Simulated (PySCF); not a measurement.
Gas-phase reaction: SnH2 + SnH2Cl2 → 2 H + 2 SnHCl

Method: PySCF energies plus ideal-gas RRHO corrections (1 bar). † marks an energy on the PBE0/def2-TZVP geometry and frequencies; other levels use their own. MP2 freezes the core. Open shells (unrestricted): H (multiplicity 2); the rest are closed-shell singlets. B3LYP is the form with VWN-RPA correlation. Sn: scalar-relativistic def2 core potential, no spin-orbit coupling. SnH2, SnH2Cl2, SnHCl: computed as isolated molecules; such fragments, hydroxides, amides, oligomers or adducts are transient or little studied in the gas. MP2 isn't extrapolated to the basis-set limit; its ΔH°(298 K) is 399.4 kJ in def2-SVP and 394.6 kJ in def2-TZVPP. The harmonic model lacks anharmonicity and excited electronic states, which grow with temperature; levels with a mode under 35 cm⁻¹ are left out. Soft modes under 120 cm⁻¹ make the harmonic entropy rough for SnH2Cl2.

```
level              ΔE electronic, kJ  ΔH°(298 K), kJ  ΔS°(298 K), J/K  ΔG°(600 K), kJ
-----------------  -----------------  --------------  ---------------  --------------
B3LYP/def2-TZVP†                 421             395              233             253
MP2/def2-SVP†                    426             399              233             258
PBE/def2-SVP                     406             381              232             240
PBE/def2-TZVP†                   407             380              233             238
r2SCAN/def2-TZVP†                436             409              233             267
LDA/def2-TZVP†                   480             453              233             311
```
ΔH° is lowest at PBE/def2-TZVP† and highest at LDA/def2-TZVP†. No reference value is set beside these.
